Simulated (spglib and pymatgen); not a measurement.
# GdZrSb structure problem

A powder of GdZrSb is tetragonal.

Simulated powder pattern, Mo Kα, λ = 0.71073 Å (kinematic, ideal powder, no thermal factors, no anomalous dispersion; the 18 strongest lines at most, above 1 %, up to 2θ = 45°):

```csv
2θ (°),I/Imax (%)
11.94,11
13.38,44
14.24,84
14.58,37
15.41,60
16.55,100
18.96,72
23.94,20
24.00,38
24.52,34
26.94,26
28.58,21
30.60,20
30.72,19
30.77,18
31.79,30
34.52,23
43.23,11
```

Task: What lattice and cell parameters give these lines?

Result: Centring I, a = 4.315 Å, b = 4.315 Å, c = 16.801 Å, α = 90.00°, β = 90.00°, γ = 90.00°. Lines: 11.94° (103), 13.38° (110), 14.24° (112), 14.58° (006), 15.41° (105), 16.55° (114), 18.96° (200), 23.94° (109), 24.00° (206), 24.52° (215), 26.94° (220), 28.58° (1 0 11), 30.60° (312), 30.72° (219), 30.77° (226), 31.79° (314), 34.52° (2 1 11), 43.23° (420). The structure behind the pattern has space group I4/mmm (No. 139); the lines alone need not fix it.

The structure is the DFT-relaxed one (GGA, GGA+U or r2SCAN) of Materials Project entry mp-1071459. (spglib and pymatgen; tolerance 0.01 Å.)
